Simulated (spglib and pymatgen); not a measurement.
Ca2GaSi in Amm2

```cif
data_Ca4Ga2Si2
_chemical_formula_sum 'Ca4 Ga2 Si2'
_space_group_name_H-M_alt 'Amm2'
_space_group_IT_number 38
_space_group_name_Hall 'A 2 -2'
_cell_length_a 4.08698
_cell_length_b 4.45137
_cell_length_c 11.02227
_cell_angle_alpha 90.000
_cell_angle_beta 90.000
_cell_angle_gamma 90.000
loop_
_atom_site_label
_atom_site_type_symbol
_atom_site_symmetry_multiplicity
_atom_site_Wyckoff_symbol
_atom_site_fract_x
_atom_site_fract_y
_atom_site_fract_z
_atom_site_occupancy
Ca1 Ca 2 b 0.50000 0.50000 0.13972 1
Ca2 Ca 2 a 0.00000 0.00000 0.35864 1
Ga1 Ga 2 b 0.50000 0.50000 0.43337 1
Si1 Si 2 a 0.00000 0.00000 0.06826 1
```

Q: How many optical modes are there at Γ, of which symmetry, and which show in IR and Raman spectra?

A: Point group mm2, 4 atoms in the primitive cell, 12 modes. Γ = 4A1 + 4B1 + 4B2. Acoustic: A1 + B1 + B2. IR active: 3A1 + 3B1 + 3B2. Raman active: 3A1 + 3B1 + 3B2. Silent: none. (Labels as in phonopy's character tables, standard setting.)

Q: Which tensor components does the point group allow?

A: 
```
Property                                                                                Value
------------------------  -------------------------------------------------------------------
Point group                                                                               mm2
Centre of inversion                                                                        no
Chiral (Sohncke) group                                                                     no
Spontaneous polarisation                                                allowed, components z
Dielectric tensor                                       3 independent; non-zero ε11, ε22, ε33
Piezoelectric tensor                          5 independent; non-zero d15, d24, d31, d32, d33
Elastic tensor            9 independent; non-zero C11, C12, C13, C22, C23, C33, C44, C55, C66
```

(Cartesian frame: a along x, b in the xy plane; Voigt indices.)

Structure: Materials Project mp-1227300, relaxed with DFT. Worked out with spglib and pymatgen to 0.01 Å.
